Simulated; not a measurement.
# Stack of 1T-CoClI under 1T-PbSe2, upper layer turned by 180° in a perpendicular field, part 2 of 4

What dipole does a perpendicular field induce in the stack of 1T-CoClI under 1T-PbSe2, upper layer turned by 180°? A positive field points along +c.

Plane-wave DFT, PBE-D3(BJ), built-in PAW.

So far. Step 2 (Relaxation): The lattice constant a goes from 3.605 to 3.866 Å.

### 3. Single point, field 0

A sawtooth potential applies the field, turning back in the middle of the vacuum. With the dipole correction the typed value is the field outside the slab. The induced dipole is small, so the SCF threshold is tight.

The cell differs from the one that the last finished run ended in (c 47.837 → 27.080 Å).

File input.yaml:

```yaml
crystal:
  lattice:
    - [3.8656303758, 0.0, 0.0]
    - [-1.9328151879, 3.3477341071, 0.0]
    - [0.0, 0.0, 27.08017798]
  atoms:
    - { symbol: I, position: [0.6666666667, 0.3333333333, 0.3323464124], spin: 0.19 }
    - { symbol: Co, position: [0.0, 0.0, 0.3920768867], spin: 2.39 }
    - { symbol: Cl, position: [0.3333333333, 0.6666666667, 0.4342868543], spin: 0.15 }
    - { symbol: Se, position: [0.6666666667, 0.3333333333, 0.5412203784] }
    - { symbol: Pb, position: [0.3333333333, 0.6666666667, 0.6042908204] }
    - { symbol: Se, position: [0.0, 0.0, 0.6676535876] }
magnetization:
  spin_polarized: true
kpoints:
  mp_grid: { grid: [18, 18, 1] }
  band_path:
    path: [[0, 0, 0], [0.5, 0, 0], [0.33333333, 0.33333333, 0], [0, 0, 0]]
    npoints: 16
hamiltonian:
  xc: pbe
  dispersion: d3bj
scf:
  occupations: { method: fermi_dirac, width: 0.02585 }
  convergence: { dr2_threshold: 1.0e-10 }
efield:
  axis: 3
  dipole_correction: true
  ramp_position: 0.97
  ramp_width: 0.06
  amplitude: 0
output:
  dos: { projected: true, e_range: [-6, 5] }
  bader: true
  write_potential: true
  write_density: true
  volumetric_format: npy
  elf: true
```

The run is started by

```
$ dft run input.yaml --threads 4 --pin off --max-ram 12288MiB --backend cpu --events-out ev --progress --plain --runs-dir out
```

Numbers of over 12 decimals in the logs are rounded to 6 here.

The program printed:

```text
[...]
Crystal: 6 atoms, lattice volume = 350.447 Å³
Basis set: ecut = 420 eV, 6895 PW (Γ)
Bands: 54, of which v1, the nominal top of the filled ones, is band 44 counted from 1 (43 counted from 0)
Symmetry: 6 space group operations
k-points: 37 of 324 (time reversal used)
[...]
Starting moments: Σ|m| = 2.73 μB on 3 of 6 sites
[...]
SCF iter   1: F=—  HF=-36564.542805 eV  |F-HF|=—  |Δ(HF+E_count)|=         —  Δρ=1.50e-2 (↑1.50e-2 ↓1.34e-2)  dr2=2.94e0  dr2_m=4.06e-1  M=3.098 μB ∫|m|=3.103 μB  β_m=1.00  ethr=3.10e-3  p=-0.000 e·Å  D=-4.66e-6 V/Å  ΔV_dip=0.00 eV  dr2_dipole=1.02e0  V_vac-E_F(+/−)=5.85/5.85 eV  ⟨swp⟩=10.3  Hψ=19153  notcnv=0  defer=8
[...]
efield: sawtooth ramp at fractional position 0.9700 (set: `efield.ramp_position`, or a place that a band, a saddle search or an elastic batch's reference lends), width 0.0600; the density the first Hamiltonian is built on has a dipole p = -0.000 e·Å; the dipole correction subtracts the counter field D = -4.66e-6 V/Å, which shifts the + side's vacuum level by +0.00 eV against the − side's; the planar-averaged density in the ramp window peaks in size at 9.0e-6 e/Å³
[...]
SCF iter   2: F=—  HF=-36564.849706 eV  |F-HF|=—  |Δ(HF+E_count)|=   3.07e-1  Δρ=6.72e-3 (↑5.62e-3 ↓6.72e-3)  dr2=1.35e0  dr2_m=4.45e-3  M=3.114 μB ∫|m|=3.132 μB  β_m=0.38  ethr=3.10e-3  p=-0.019 e·Å  D=-9.67e-3 V/Å  ΔV_dip=0.26 eV  dr2_dipole=4.80e-1  V_vac-E_F(+/−)=5.83/5.57 eV  ⟨swp⟩=2.1  Hψ=5205  notcnv=0  defer=261
density mixer auto → msr1: a metal under ldos (density of states about μ 1.08 of a free-electron gas's, 72 screened modes)
SCF iter   3: F=—  HF=-36565.125903 eV  |F-HF|=—  |Δ(HF+E_count)|=   2.76e-1  Δρ=8.63e-3 (↑8.63e-3 ↓6.07e-3)  dr2=1.87e-1  dr2_m=1.37e-1  M=3.014 μB ∫|m|=3.058 μB  β_m=0.69  ethr=1.55e-3  p=-0.037 e·Å  D=-1.91e-2 V/Å  ΔV_dip=0.52 eV  dr2_dipole=4.51e-2  V_vac-E_F(+/−)=5.80/5.28 eV  ⟨swp⟩=3.0  Hψ=5125  notcnv=0  defer=261
[...]
SCF iter  17: F=-36565.369543 eV  HF=-36565.369543 eV  |F-HF|=0.00e0  |Δ(HF+E_count)|=  7.28e-12  Δρ=2.86e-8 (↑2.86e-8 ↓2.73e-8)  dr2=9.40e-12  dr2_m=4.45e-13  M=2.967 μB ∫|m|=3.007 μB  ethr=1.00e-12  p=-0.033 e·Å  D=-1.70e-2 V/Å  ΔV_dip=0.46 eV  dr2_dipole=1.27e-12  V_vac-E_F(+/−)=5.75/5.29 eV  ⟨swp⟩=12.2  Hψ=16453  notcnv=0
SCF 1 converged in 17 iterations: F = -36565.369543 eV  dr2 = 9.40e-12
[...]
NSCF: frozen V_eff on 49 k-points
efield: sawtooth ramp at fractional position 0.9700 (kept from the solve that this one continues, or follows in the run), width 0.0600; the density the first Hamiltonian is built on has a dipole p = -0.033 e·Å; the dipole correction subtracts the counter field D = -1.70e-2 V/Å, which shifts the + side's vacuum level by +0.46 eV against the − side's; the planar-averaged density in the ramp window peaks in size at 7.2e-6 e/Å³
SCF converged after 17 iterations
Magnetization: 2.9667 μB (44.9833 up, 42.0167 down)
Absolute magnetization: 3.0061 μB (∫|ρ↑−ρ↓|, with the PAW one-centre terms)
[...]
Per-site moments (μB) at R_I (Å): [(0.199416, 1.136988), (2.402416, 1.034348), (0.148038, 1.034348), (0.00412375, 1.159276), (0.00019823, 1.159276), (0.0038252, 1.161263)]
Free energy (F): -36565.369543 eV
[...]
Internal energy: -36565.364534 eV  (E = F + TS)
E sigma→0 (E₀):  -36565.367039 eV
Entropy (-TS):   -0.005009 eV (-0.835 meV/atom)
Fermi energy:    0.371834 eV
Dipole field:    D = -0.016958 V/Å  (p = -0.032843 e·Å, saw-weighted, corrected)
Work function:   Φ+ = 5.7494 eV   Φ− = 5.2902 eV
Levels:          The Fermi level and band energies are counted from a zero that moves with the ramp; work functions are not
[...]
--- Band table (eV; the first three rows and the last of 74) ---
  k-point 0 ↑: bands = [... 40 lower, -0.1287, 0.3348, 0.3348, 0.3792, 0.3792, 1.1952, 3.4903, 3.8046, ... 6 higher]
  k-point 1 ↑: bands = [... 40 lower, -0.2008, 0.1644, 0.2192, 0.3139, 0.3739, 1.3676, 3.6923, 3.8909, ... 6 higher]
  k-point 2 ↑: bands = [... 40 lower, -0.3848, -0.2223, -0.1465, 0.2489, 0.3548, 1.6147, 3.9877, 4.1885, ... 6 higher]
  k-point 36 ↓: bands = [... 40 lower, -0.1659, 0.0178, 0.4162, 1.0163, 1.2489, 1.6802, 4.8383, 4.9253, ... 6 higher]
--- Bader charges: 6 sites ---
  site symbol  charge [e]  shift [e]    m [muB]
     0      I     -0.3264     0.0020     0.3292
     1     Co      0.8980     0.0047     2.4410
     2     Cl     -0.5904     0.0027     0.1841
     3     Se     -0.4626     0.0000     0.0065
     4     Pb      0.9637     0.0000     0.0008
     5     Se     -0.4823     0.0000     0.0051
  estimated error of the sums over rays = 5.1e-4 e
```

Wall time 2 min (4 threads of Arm Neoverse V1, shared host); peak memory 1.8 GiB; 7.8 min of CPU time.

Reading the cycles: dr2 is the Hartree energy of the density residual (eV), the measure of convergence; HF is the Harris–Foulkes estimate of the energy, which meets the free energy F at convergence.

Numbers from this step:

| Quantity | Value |
| --- | --- |
| energy at zero smearing | -36565.3670 eV |
| total moment | 2.967 μB |
| site moments | 0.1994, 2.402, 0.1480, 0.004124, 1.98e-4, 0.003825 μB |
| work function, upper face | 5.749 eV |
| work function, lower face | 5.290 eV |
| dipole along the normal | -0.03284 e·Å |
| step between the vacuum levels | 0.4592 eV |

Running mean over a fixed 2.7 Å (it still follows the layers) of the planar mean; the ramp of the sawtooth is left out. The electron's electrostatic potential energy less the Fermi level by z:

| z (Å) | electron's electrostatic potential energy less the Fermi level (eV) |
| --- | --- |
| 3.5 | 5.29 |
| 4.0 | 5.29 |
| 4.5 | 5.29 |
| 5.0 | 5.29 |
| 5.5 | 5.28 |
| 6.0 | 5.23 |
| 6.5 | 5.04 |
| 7.0 | 4.24 |
| 7.5 | 2.90 |
| 8.0 | 1.52 |
| 8.5 | -0.00844 |
| 9.0 | -1.66 |
| 9.5 | -3.40 |
| 10.0 | -4.27 |
| 10.5 | -4.90 |
| 11.0 | -4.86 |
| 11.5 | -3.64 |
| 12.0 | -1.59 |
| 12.5 | 0.314 |
| 13.0 | 1.35 |
| 13.5 | 1.79 |
| 14.0 | 1.07 |
| 14.5 | -0.646 |
| 15.0 | -2.99 |
| 15.5 | -4.79 |
| 16.0 | -5.44 |
| 16.5 | -5.49 |
| 17.0 | -5.19 |
| 17.5 | -3.92 |
| 18.0 | -1.67 |
| 18.5 | 0.511 |
| 19.0 | 2.12 |
| 19.5 | 3.59 |
| 20.0 | 4.86 |
| 20.5 | 5.54 |
| 21.0 | 5.70 |
| 21.5 | 5.74 |
| 22.0 | 5.75 |
| 22.5 | 5.75 |
| 23.0 | 5.75 |
| 23.5 | 5.75 |

The density of states has structure finer than the step of the table below, so its rows give means over 0.2 eV, whole bins alone (the curve runs from -6 to 1.99 eV). Peaks (eV: height): total -4.59: 16.9, -2.06: 11.7, -1.75: 12.7, -0.73: 11.6, -0.62: 15.0, -0.35: 12.7, 1.31: 13.4; up -4.59: 16.2, -4.37: 9.17, -2.03: 8.17, -1.75: 9.89, -1.01: 8.84, -0.79: 7.14, -0.62: 6.68; down -0.95: 7.46, -0.73: 9.78, -0.62: 8.29, -0.35: 9.85, 0.31: 8.88, 1.25: 8.95, 1.31: 12.4.

Table of density of states by energy, zero at the Fermi level; means over each step; values in states/eV a cell:

| energy (eV) | total | up | down |
| --- | --- | --- | --- |
| -5.8 | 0 | 0 | 0 |
| -5.6 | 0.374 | 0.374 | 0 |
| -5.4 | 1.25 | 1.06 | 0.191 |
| -5.2 | 2.35 | 1.37 | 0.978 |
| -5.0 | 3.23 | 1.85 | 1.38 |
| -4.8 | 1.73 | 0.988 | 0.737 |
| -4.6 | 5.60 | 4.38 | 1.22 |
| -4.4 | 7.25 | 4.69 | 2.56 |
| -4.2 | 3.65 | 0.954 | 2.69 |
| -4.0 | 3.56 | 2.05 | 1.51 |
| -3.8 | 5.08 | 3.04 | 2.04 |
| -3.6 | 5.27 | 1.83 | 3.44 |
| -3.4 | 3.15 | 2.05 | 1.10 |
| -3.2 | 5.64 | 3.13 | 2.50 |
| -3.0 | 6.31 | 3.84 | 2.46 |
| -2.8 | 5.73 | 4.29 | 1.45 |
| -2.6 | 6.30 | 3.51 | 2.78 |
| -2.4 | 5.23 | 2.62 | 2.61 |
| -2.2 | 6.30 | 2.37 | 3.93 |
| -2.0 | 9.76 | 5.96 | 3.80 |
| -1.8 | 8.19 | 5.48 | 2.70 |
| -1.6 | 3.03 | 1.48 | 1.55 |
| -1.4 | 2.97 | 1.66 | 1.31 |
| -1.2 | 5.19 | 3.18 | 2.01 |
| -1.0 | 7.18 | 4.17 | 3.01 |
| -0.8 | 8.17 | 3.90 | 4.27 |
| -0.6 | 8.94 | 4.12 | 4.82 |
| -0.4 | 7.31 | 3.09 | 4.22 |
| -0.2 | 2.46 | 1.59 | 0.872 |
| 0.0 | 2.30 | 0.651 | 1.65 |
| 0.2 | 4.22 | 0.437 | 3.79 |
| 0.4 | 2.03 | 0.520 | 1.51 |
| 0.6 | 1.89 | 0.755 | 1.14 |
| 0.8 | 2.64 | 1.37 | 1.27 |
| 1.0 | 4.45 | 0.746 | 3.71 |
| 1.2 | 6.33 | 0.887 | 5.44 |
| 1.4 | 2.55 | 0.239 | 2.31 |
| 1.6 | 0.250 | 0 | 0.250 |
| 1.8 | 0 | 0 | 0 |

Projected DOS per atom over height of the atomic layer and energy from the Fermi level. Layers: I Co Cl Se Pb Se from below.

Ten even steps from '0' (0.00 states/eV) to '9' (3.34 states/eV), each cell a mean:
```
000000
030000
170111
010212
030101
040101
370303
391505
221505
110202
392212
651212
331323
453111
241111
136111
123111
348000
225000
114000
001000
000000
```
Columns: height of the atomic layer (Å) from 9 to 18.1 (not evenly spaced); rows upwards: energy from the Fermi level (eV) from -5.96 to 1.96.

Projected DOS per atom, spin up over height of the atomic layer and energy from the Fermi level. Layers: I Co Cl Se Pb Se from below.

Ten even steps from '0' (0.00 states/eV) to '9' (3.01 states/eV), each cell a mean:
```
000000
000000
000000
000101
000000
000000
210202
321302
210203
000101
192101
140101
121112
251101
140000
130000
120000
044000
214000
012000
001000
000000
```
Columns: height of the atomic layer (Å) from 9 to 18.1 (not evenly spaced); rows upwards: energy from the Fermi level (eV) from -5.96 to 1.96.

Projected DOS per atom, spin down over height of the atomic layer and energy from the Fermi level. Layers: I Co Cl Se Pb Se from below.

Ten even steps from '_' (0.00 states/eV) to '@' (2.49 states/eV), each cell a mean:
```
____________
..==________
::@@....__..
__..__..__..
__==________
__++______..
..@@__::__::
__@@__--__--
______==__==
..____..__..
--......__..
**::....__..
::____::..::
::__....__..
..__....__..
__..##____..
____--______
--__++______
____::______
....::______
____________
____________
```
Columns: height of the atomic layer (Å) from 9 to 18.1 (not evenly spaced); rows upwards: energy from the Fermi level (eV) from -5.96 to 1.96.

Deep bands are left out, so band numbers here count from the lowest band kept and differ from the log's. Electronic bands along the path, in eV, zero at the Fermi level; # counts the bands kept:

| point | up #14 | up #16 | up #17 | up #18 | down #13 | down #14 | down #15 | down #16 |
| --- | --- | --- | --- | --- | --- | --- | --- | --- |
| Γ | -0.04 | 0.01 | 0.01 | 0.82 | -0.01 | -0.01 | 0.18 | 0.84 |
| halfway | -1.34 | -0.33 | -0.16 | 0.93 | -0.42 | -0.17 | 0.28 | 0.89 |
| M | -1.01 | -0.46 | -0.33 | 0.00 | -0.39 | -0.37 | -0.04 | 0.13 |
| halfway | -1.11 | -0.87 | -0.66 | 0.59 | -0.61 | -0.36 | 0.08 | 0.56 |
| K | -1.37 | -1.07 | -0.55 | 0.72 | -0.54 | -0.35 | 0.04 | 0.64 |
| halfway | -1.11 | -0.77 | -0.49 | 1.16 | -0.63 | -0.39 | 0.26 | 1.02 |
| Γ | -0.04 | 0.01 | 0.01 | 0.82 | -0.01 | -0.01 | 0.18 | 0.84 |

Spin density in the ca plane at fractional y = 0.000, with atoms of Co and Se within 0.2 Å of it.

Ten even steps from '0' (0.0 e/Å³) to '9' (7.2 e/Å³), each cell a mean:
```
00000000000000351000000000000000000000000000
00000000000000000000000000000000000000000000
00000000000000000000000000000000000000000000
00000000000000000000000000000000000000000000
00000000000000000000000000000000000000000000
00000000000000000000000000000000000000000000
00000000000000000000000000000000000000000000
00000000000000000000000000000000000000000000
00000000000000110000000000000000000000000000
00000000000001593000000000000000000000000000
```
Columns run along c (16.0 Å, from fractional 0.19 to 0.78 of the cell), rows up along a (3.9 Å). Atoms in or near the plane, at fractional coordinates: Co at (0.39, 0.00), Se at (0.67, 0.00).

Electrostatic potential energy in the ca plane at fractional y = 0.000, with atoms of Co and Se within 0.2 Å of it. With pseudopotentials it is smooth inside the atoms' cores, unlike the true potential.

Ten even steps from '0' (-24 eV) to '9' (6 eV), each cell a mean:
```
99999850000389999999999998623542799999999999
99999873002689999999999888741115899999999999
99988887767899999999888877876678999999999999
99877788888889999988888766788899999999999999
99865678998888999987777655789999999999999999
99876678998889999987777666788999999999999999
99987788888899999998888777788889999999999999
99998886335789999999998888864247999999999999
99999861000589999999999988722323899999999999
99999850000279999999999998624652699999999999
```
Columns run along c (16.0 Å, from fractional 0.28 to 0.87 of the cell; values clipped at the 3rd and 97th percentile), rows up along a (3.9 Å). Atoms in or near the plane, at fractional coordinates: Co at (0.39, 0.00), Se at (0.67, 0.00).

Valence density in the ca plane at fractional y = 0.000, with atoms of Co and Se within 0.2 Å of it. It is the smooth field of the valence electrons, not physical close to the nuclei.

Values in e/Å³, 6 rows by 16 columns, each cell a mean:
```
 0  0  0  0  0  0  0 11  1  0  0  0  0  0  4  6
 0  0  0  0  0  0  0  0  0  0  0  0  0  0  0  0
 0  0  0  0  0  0  0  0  0  0  0  0  0  0  0  0
 0  0  0  0  0  0  0  0  0  0  0  0  0  0  0  0
 0  0  0  0  0  0  0  1  0  0  0  0  0  0  1  1
 0  0  0  0  0  0  1 20  1  0  0  0  0  0  7 10
```
Columns run along c (16.0 Å, from fractional 0.12 to 0.71 of the cell), rows up along a (3.9 Å). Atoms in or near the plane, at fractional coordinates: Co at (0.39, 0.00), Se at (0.67, 0.00).

The work function of the upper face is 5.75 eV.

### 4. Single point, field 0.03 V/Å

input.yaml, as its differences from that of step 3:

```diff
@@ -30,6 +30,4 @@
   ramp_width: 0.06
-  amplitude: 0
+  amplitude: 0.03
 output:
-  dos: { projected: true, e_range: [-6, 5] }
-  bader: true
   write_potential: true
@@ -37,2 +35 @@
   volumetric_format: npy
-  elf: true
```

The program printed:

```text
[...]
Crystal: 6 atoms, lattice volume = 350.447 Å³
Basis set: ecut = 420 eV, 6895 PW (Γ)
Bands: 54, of which v1, the nominal top of the filled ones, is band 44 counted from 1 (43 counted from 0)
Symmetry: 6 space group operations
k-points: 37 of 324 (time reversal used)
[...]
Starting moments: Σ|m| = 2.73 μB on 3 of 6 sites
[...]
k-point 1 ↑: bands = [... 40 lower, -0.1999, 0.1643, 0.2167, 0.3110, 0.3741, 1.3700, 3.6914, 3.8843, ... 6 higher]
  k-point 2 ↑: bands = [... 40 lower, -0.3840, -0.2213, -0.1500, 0.2455, 0.3556, 1.6168, 3.9825, 4.1869, ... 6 higher]
  k-point 36 ↓: bands = [... 40 lower, -0.1670, 0.0165, 0.4140, 1.0172, 1.2486, 1.6786, 4.8395, 4.9280, ... 6 higher]
[key lines of the parts left out:]
SCF converged after 17 iterations
Magnetization: 2.9660 μB (44.9830 up, 42.0170 down)
Free energy (F): -36565.368920 eV
Fermi energy:    0.371761 eV
Dipole field:    D = -0.004519 V/Å  (p = -0.008753 e·Å, saw-weighted, corrected)
```

Elapsed: 1.8 min, on 4 threads; peak memory 1.8 GiB; 7.1 min of CPU time.

The dipole is -0.00875 e·Å, 0.0241 e·Å from its value without field.

### 5. Atoms held, field -0.03 V/Å

input.yaml, as its differences from that of step 4:

```diff
@@ -30,3 +30,3 @@
   ramp_width: 0.06
-  amplitude: 0.03
+  amplitude: -0.03
 output:
```

The program printed:

```text
[...]
Crystal: 6 atoms, lattice volume = 350.447 Å³
Basis set: ecut = 420 eV, 6895 PW (Γ)
Bands: 54, of which v1, the nominal top of the filled ones, is band 44 counted from 1 (43 counted from 0)
Symmetry: 6 space group operations
k-points: 37 of 324 (time reversal used)
[...]
Starting moments: Σ|m| = 2.73 μB on 3 of 6 sites
[...]
k-point 1 ↑: bands = [... 40 lower, -0.2017, 0.1644, 0.2219, 0.3167, 0.3737, 1.3651, 3.6928, 3.8972, ... 6 higher]
  k-point 2 ↑: bands = [... 40 lower, -0.3857, -0.2234, -0.1430, 0.2522, 0.3541, 1.6126, 3.9923, 4.1901, ... 6 higher]
  k-point 36 ↓: bands = [... 40 lower, -0.1648, 0.0192, 0.4184, 1.0152, 1.2492, 1.6818, 4.8369, 4.9225, ... 6 higher]
[key lines of the parts left out:]
SCF converged after 17 iterations
Magnetization: 2.9672 μB (44.9836 up, 42.0164 down)
Free energy (F): -36565.370890 eV
Fermi energy:    0.371833 eV
Dipole field:    D = -0.029401 V/Å  (p = -0.056941 e·Å, saw-weighted, corrected)
```

The job ended after 1.8 min (4 threads; peak memory 1.8 GiB).

The dipole is -0.0569 e·Å, -0.0241 e·Å from its value without field.

### 6. Atoms held, field 0.15 V/Å

input.yaml, as its differences from that of step 5:

```diff
@@ -28,5 +28,5 @@
   dipole_correction: true
-  ramp_position: 0.97
-  ramp_width: 0.06
-  amplitude: -0.03
+  ramp_position: 0.9594
+  ramp_width: 0.0742
+  amplitude: 0.15
 output:
```

The program printed:

```text
[...]
Crystal: 6 atoms, lattice volume = 350.447 Å³
Basis set: ecut = 420 eV, 6895 PW (Γ)
Bands: 54, of which v1, the nominal top of the filled ones, is band 44 counted from 1 (43 counted from 0)
Symmetry: 6 space group operations
k-points: 37 of 324 (time reversal used)
[...]
Starting moments: Σ|m| = 2.73 μB on 3 of 6 sites
[...]
k-point 1 ↑: bands = [... 40 lower, -0.1875, 0.1712, 0.2181, 0.3079, 0.3851, 1.3888, 3.6930, 3.8656, ... 6 higher]
  k-point 2 ↑: bands = [... 40 lower, -0.3715, -0.2080, -0.1544, 0.2412, 0.3678, 1.6343, 3.9640, 4.1894, ... 6 higher]
  k-point 36 ↓: bands = [... 40 lower, -0.1612, 0.0213, 0.4147, 1.0306, 1.2573, 1.6823, 4.8532, 4.9481, ... 6 higher]
[key lines of the parts left out:]
SCF converged after 16 iterations
Magnetization: 2.9625 μB (44.9813 up, 42.0187 down)
Free energy (F): -36565.373652 eV
Fermi energy:    0.380600 eV
Dipole field:    D = 0.045243 V/Å  (p = 0.087623 e·Å, saw-weighted, corrected)
```

Run time: 1.8 min. Hardware: 4 threads; peak memory 1.8 GiB; 7 min of CPU time.

The dipole is 0.0876 e·Å, 0.120 e·Å from its value without field.

### 7. Atoms held, field 0.25 V/Å

input.yaml, as its differences from that of step 6:

```diff
@@ -30,3 +30,3 @@
   ramp_width: 0.0742
-  amplitude: 0.15
+  amplitude: 0.25
 output:
```

The program printed:

```text
[...]
Crystal: 6 atoms, lattice volume = 350.447 Å³
Basis set: ecut = 420 eV, 6895 PW (Γ)
Bands: 54, of which v1, the nominal top of the filled ones, is band 44 counted from 1 (43 counted from 0)
Symmetry: 6 space group operations
k-points: 37 of 324 (time reversal used)
[...]
Starting moments: Σ|m| = 2.73 μB on 3 of 6 sites
[...]
k-point 1 ↑: bands = [... 40 lower, -0.1809, 0.1708, 0.2184, 0.3015, 0.3912, 1.4006, 3.6814, 3.8437, ... 6 higher]
  k-point 2 ↑: bands = [... 40 lower, -0.3648, -0.2007, -0.1610, 0.2342, 0.3745, 1.6450, 3.9313, 4.1864, ... 6 higher]
  k-point 36 ↓: bands = [... 40 lower, -0.1590, 0.0226, 0.4121, 1.0383, 1.2616, 1.6827, 4.8600, 4.9611, ... 6 higher]
[key lines of the parts left out:]
SCF converged after 17 iterations
Magnetization: 2.9586 μB (44.9793 up, 42.0207 down)
Free energy (F): -36565.386430 eV
Fermi energy:    0.384198 eV
Dipole field:    D = 0.086721 V/Å  (p = 0.167952 e·Å, saw-weighted, corrected)
```

Wall time 1.8 min (4 threads); peak memory 1.8 GiB.

The dipole is 0.168 e·Å, 0.201 e·Å from its value without field.

(Part 2 of 4 ends here.)

[Logs are printed without paths, hosts, clocks, repeated set-up lines and the standing remarks that a program may print on its own settings, such as how far it seeks lower states.]

[Hosts, paths, dates, database ids (printed as entryN), source tags and the programs' standing remarks are cut or masked in the printed files.]

[Maps of the electrostatic potential energy from the program leave out the sawtooth potential of an applied field or a dipole correction, so their vacuum need not be flat; planar profiles and work functions include it.]

[The density of states shown here was stored with 400 of the rows of the run's finer table, so its peaks can read low, often by over a quarter, or be missed, and its means over a window can be off by a tenth or more.]
